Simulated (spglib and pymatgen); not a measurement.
The cell below is in an arbitrary setting: basis, origin, orientation and order of atoms are not standard.

```cif
data_Mo2O8Zr
_chemical_formula_sum 'Mo2 O8 Zr1'
_space_group_name_H-M_alt 'P 1'
_space_group_IT_number 1
_cell_length_a 8.40928
_cell_length_b 8.40928
_cell_length_c 5.87979
_cell_angle_alpha 110.463
_cell_angle_beta 134.363
_cell_angle_gamma 40.926
loop_
_space_group_symop_operation_xyz
  'x, y, z'
loop_
_atom_site_label
_atom_site_type_symbol
_atom_site_fract_x
_atom_site_fract_y
_atom_site_fract_z
_atom_site_occupancy
Mo1 Mo 0.22783 0.36955 0.23408 1
Mo2 Mo 0.15119 0.03621 0.49076 1
O1 O 0.21926 0.87058 0.22757 1
O2 O 0.15976 0.53518 0.00037 1
O3 O 0.72236 0.36748 0.22757 1
O4 O 0.65666 0.03828 0.49727 1
O5 O 0.43347 0.03621 0.77304 1
O6 O 0.15976 0.53518 0.49727 1
O7 O 0.94555 0.36955 0.95180 1
O8 O 0.21926 0.87058 0.72447 1
Zr1 Zr 0.18951 0.70288 0.86242 1
```

### Question
What is the symmetry of this crystal? Give space group, standard cell and sites.

### Answer
Trigonal, point group -3m, Pearson symbol hP11; the primitive cell holds 11 atoms. Sites, in one of the equivalent choices of origin:

Space group P-3m1 (No. 164); a = b = 5.8798 Å, c = 6.0120 Å, α = β = 90.00°, γ = 120.00°

```
atom  site  symmetry       x       y       z
----  ----  --------  ------  ------  ------
Zr      1a      -3m.  0.0000  0.0000  0.0000
Mo      2d       3m.  0.3333  0.6667  0.2950
O       2d       3m.  0.6667  0.3333  0.4227
O       6i       .m.  0.1677  0.3354  0.1974
```

Coordinates from mp-510456 of the Materials Project (computed, not measured). Worked out with spglib and pymatgen to 0.01 Å.
